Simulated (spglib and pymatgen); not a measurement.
Space group P4/nmm, origin choice 1 (No. 129); a = b = 4.138 Å, c = 8.507 Å, α = β = γ = 90.00°

```json
[
 {"atom": "Pm", "site": "2c", "symmetry": "4mm", "x": "0.5000", "y": "0.0000", "z": "0.2737"},
 {"atom": "Se", "site": "2a", "symmetry": "-4m2", "x": "0.0000", "y": "0.0000", "z": "0.0000"},
 {"atom": "Se", "site": "2c", "symmetry": "4mm", "x": "0.0000", "y": "0.5000", "z": "0.3681"}
]
```

### Question
Do the factor-group analysis of the Γ-point phonons.

### Answer
Point group 4/mmm, 6 atoms in the primitive cell, 18 modes. Γ = 2A1g + B1g + 3Eg + 3A2u + 3Eu. Acoustic: A2u + Eu. IR active: 2A2u + 2Eu. Raman active: 2A1g + B1g + 3Eg. Silent: none. (Labels as in phonopy's character tables, standard setting.)

### Question
Can this crystal be polar, piezoelectric or chiral, and how many independent tensor components has it?

### Answer
Point group: 4/mmm
Centre of inversion: yes
Chiral (Sohncke) group: no
Spontaneous polarisation: forbidden
Dielectric tensor: 2 independent; non-zero ε11, ε22, ε33
Piezoelectric tensor: all zero
Elastic tensor: 6 independent; non-zero C11, C12, C13, C22, C23, C33, C44, C55, C66

(Cartesian frame: a along x, b in the xy plane; Voigt indices.)

Structure: Materials Project mp-1232216, relaxed with DFT. Worked out with spglib and pymatgen to 0.01 Å.
